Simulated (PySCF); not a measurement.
Gas-phase reaction: 2 (CH3)3Si + CH2 ⇌ 2 vinylsilane + C3H8

Computed with PySCF and rigid-rotor harmonic-oscillator thermochemistry at 1 bar. † marks an energy on the PBE0/def2-TZVP geometry and frequencies; other levels use their own. CCSD(T) freezes the core. 6-31G* has spherical d functions here. Open shells (unrestricted): (CH3)3Si (multiplicity 2), CH2 (multiplicity 3); the rest are closed-shell singlets. B3LYP is the form with VWN-RPA correlation. (CH3)3Si: computed as isolated molecules; such fragments, hydroxides, amides, oligomers or adducts are transient or little studied in the gas. CCSD(T) isn't extrapolated to the basis-set limit. The harmonic model lacks anharmonicity and excited electronic states, which grow with temperature; levels with a mode under 35 cm⁻¹ are left out. Internal rotation in (CH3)3Si, vinylsilane, C3H8 is treated as a harmonic vibration of one conformer, which makes the entropy rough.

ΔH° and ΔS° at 298 K: B3LYP/6-31G* -380 kJ, -33 J/K; B3LYP/def2-TZVP† -367 kJ, -29 J/K; CCSD(T)/def2-SVP† -386 kJ, -29 J/K; HF/6-31G* -217 kJ, -30 J/K.

**Question.** With the heat capacities included, give log10 K (1 bar) at 500, 800, 1000, 1800, 2000 K from B3LYP/6-31G*, B3LYP/def2-TZVP†, CCSD(T)/def2-SVP†, HF/6-31G*.

**Answer.** 
```
T (K)  B3LYP/6-31G*  B3LYP/def2-TZVP†  CCSD(T)/def2-SVP†  HF/6-31G*
-----  ------------  ----------------  -----------------  ---------
500            37.7              36.7               38.6       20.9
800            22.6              22.0               23.2       12.1
1000           17.5              17.0               18.0        9.1
1800            8.5               8.3                8.8        3.8
2000            7.4               7.2                7.7        3.2
```
